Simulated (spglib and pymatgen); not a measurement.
Space group Fm-3m (No. 225); a = b = c = 11.4118 Å, α = β = γ = 90.00°

```
atom  site  symmetry       x       y       z
----  ----  --------  ------  ------  ------
Ti     24e      4m.m  0.0000  0.0000  0.1973
Ni     32f       .3m  0.3822  0.3822  0.3822
Ni     32f       .3m  0.1651  0.1651  0.1651
Ge     24d      m.mm  0.0000  0.2500  0.2500
Ge      4b      m-3m  0.5000  0.5000  0.5000
```

**Question.** How many optical modes are there at Γ, of which symmetry, and which show in IR and Raman spectra?

**Answer.** Point group m-3m, 29 atoms in the primitive cell, 87 modes. Γ = 3A1g + 3Eg + 3T1g + 5T2g + 3A2u + 3Eu + 10T1u + 5T2u. Acoustic: T1u. IR active: 9T1u. Raman active: 3A1g + 3Eg + 5T2g. Silent: 3T1g + 3A2u + 3Eu + 5T2u. (Labels as in phonopy's character tables, standard setting.)

Structure: Materials Project mp-582759, relaxed with DFT. Worked out with spglib and pymatgen to 0.01 Å.
